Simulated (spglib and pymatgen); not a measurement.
Space group I4/mmm (No. 139); a = b = 8.709 Å, c = 5.072 Å, α = β = γ = 90.00°

```tsv
atom	site	symmetry	x	y	z
Tm	2a	4/mmm	0.0000	0.0000	0.0000
Al	8j	m2m.	0.0000	0.2178	0.5000
Al	8i	m2m.	0.0000	0.3478	0.0000
Cu	8f	..2/m	0.2500	0.2500	0.2500
```

All Al atoms are moved by 0.15 Å along [001], the rest is kept.

**Question.** Give the symmetry of the changed crystal and its independent sites.

**Answer.** Tetragonal, point group 4mm (order 8, from 16), Pearson symbol tI26. (No energy is implied.) Sites in one of the equivalent settings:

Space group I4mm (No. 107); a = b = 8.7087 Å, c = 5.0725 Å, α = β = γ = 90.00°

| atom | site | symmetry | x | y | z |
|---|---|---|---|---|---|
| Tm | 2a | 4mm | 0.0000 | 0.0000 | 0.0000 |
| Al | 8d | .m. | 0.0000 | 0.2178 | 0.5296 |
| Al | 8d | .m. | 0.0000 | 0.3478 | 0.0296 |
| Cu | 8c | ..m | 0.2500 | 0.2500 | 0.2500 |

Structure: Materials Project mp-865864, relaxed with DFT. Worked out with spglib and pymatgen to 0.01 Å.
